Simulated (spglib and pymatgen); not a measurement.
Ce(NiGe)₂: a form to analyse

```
Ce(NiGe)2
1.0
   -2.07298     2.07298     4.84143
    2.07298    -2.07298     4.84143
    2.07298     2.07298    -4.84143
Ce Ni Ge
1 2 2
Direct
  0.00000   0.00000   0.00000
  0.25000   0.75000   0.50000
  0.75000   0.25000   0.50000
  0.63303   0.63303   0.00000
  0.36697   0.36697   0.00000
```

Task: Give the reciprocal lattice vectors (with 2π) and the volume of the Brillouin zone.

Result: rows in 1/Å:
```
0.0000  1.5155  0.6489
1.5155  0.0000  0.6489
1.5155  1.5155  0.0000
```

Zone volume 2.981 Å⁻³.

Task: How many irreducible k-points remain of a Γ-centred 12×12×12 mesh, with time reversal?

Result: 163 of 1728.

Task: Give a standard band path and its points in this reciprocal basis.

Result: One answer among several that fit: the path of Hinuma et al. (seekpath, lattice type tI2): Γ–X, X–P, P–N, N–Γ, Γ–M, M–S, S_0–Γ, X–R, G–M.

| point | k1 | k2 | k3 |
|---|---|---|---|
| Γ | 0.0000 | 0.0000 | 0.0000 |
| X | 0.0000 | 0.0000 | 0.5000 |
| P | 0.2500 | 0.2500 | 0.2500 |
| N | 0.0000 | 0.5000 | 0.0000 |
| M | 0.5000 | 0.5000 | -0.5000 |
| S | 0.2958 | 0.7042 | -0.2958 |
| S_0 | -0.2958 | 0.2958 | 0.2958 |
| R | -0.0917 | 0.0917 | 0.5000 |
| G | 0.5000 | 0.5000 | -0.0917 |

The structure is the DFT-relaxed one (GGA, GGA+U or r2SCAN) of Materials Project entry mp-3325. Analysis: spglib and pymatgen, 0.01 Å.
